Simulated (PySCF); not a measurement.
Gas-phase reaction: 2 WOF4 + 2 SF3 ⇌ 2 WF6 + SF2 + SO2

Computed with PySCF and rigid-rotor harmonic-oscillator thermochemistry at 1 bar. S°(298 K) at PBE0/def2-TZVP differs from the NASA 1993 table for SF3 (+10 J/mol/K); whether the harmonic model or the table's entry is off was not settled. † marks an energy on the PBE0/def2-TZVP geometry and frequencies; other levels use their own. MP2 freezes the core. Open shells (unrestricted): SF3 (multiplicity 2); the rest are closed-shell singlets. B3LYP is the form with VWN-RPA correlation. W: scalar-relativistic def2 core potential, no spin-orbit coupling. MP2 isn't extrapolated to the basis-set limit; its ΔH°(298 K) is -341.2 kJ in def2-SVP and -317.7 kJ in def2-TZVPP. The harmonic model lacks anharmonicity and excited electronic states, which grow with temperature; levels with a mode under 35 cm⁻¹ are left out. Soft modes under 120 cm⁻¹ make the harmonic entropy rough for WOF4.

| level | ΔE electronic, kJ | ΔH°(298 K), kJ | ΔS°(298 K), J/K | ΔG°(2500 K), kJ |
|---|---|---|---|---|
| B3LYP/def2-TZVP† | -339 | -336 | -64 | -170 |
| MP2/def2-SVP† | -344 | -341 | -64 | -175 |
| PBE/def2-TZVP† | -305 | -302 | -64 | -135 |
| PBE0/def2-SVP† | -350 | -347 | -64 | -180 |
| PBE0/def2-TZVP | -327 | -324 | -64 | -157 |
ΔH° is lowest at PBE0/def2-SVP† and highest at PBE/def2-TZVP†. No reference value is set beside these.
